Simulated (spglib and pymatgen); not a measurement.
**NaSn₂(PO₄)₃ structure problem**

Space group R-3, hexagonal axes (No. 148); a = b = 8.587 Å, c = 22.369 Å, α = β = 90.00°, γ = 120.00°

| atom | site | symmetry | x | y | z |
|---|---|---|---|---|---|
| Na | 3a | -3. | 0.0000 | 0.0000 | 0.0000 |
| Na | 3b | -3. | 0.0000 | 0.0000 | 0.5000 |
| Sn | 6c | 3. | 0.0000 | 0.0000 | 0.1463 |
| Sn | 6c | 3. | 0.0000 | 0.0000 | 0.3551 |
| P | 18f | 1 | 0.0010 | 0.2927 | 0.2499 |
| O | 18f | 1 | 0.1855 | 0.1758 | 0.4142 |
| O | 18f | 1 | 0.2038 | 0.1498 | 0.0878 |
| O | 18f | 1 | 0.0445 | 0.2162 | 0.1950 |
| O | 18f | 1 | 0.2001 | 0.0034 | 0.3074 |

Primitive lattice vectors (Å):
```
 4.2934   2.4788   7.4564
-4.2934   2.4788   7.4564
 0.0000  -4.9576   7.4564
```

### Question
Give the reciprocal lattice vectors (with 2π) and the volume of the Brillouin zone.

### Answer
rows in 1/Å:
```
 0.7317   0.4225   0.2809
-0.7317   0.4225   0.2809
 0.0000  -0.8449   0.2809
```

Zone volume 0.5210 Å⁻³.

### Question
How many irreducible k-points remain of a Γ-centred 6×6×6 mesh, with time reversal?

### Answer
40 of 216.

Coordinates from mp-6525 of the Materials Project (computed, not measured). By spglib and pymatgen, symprec 0.01 Å.
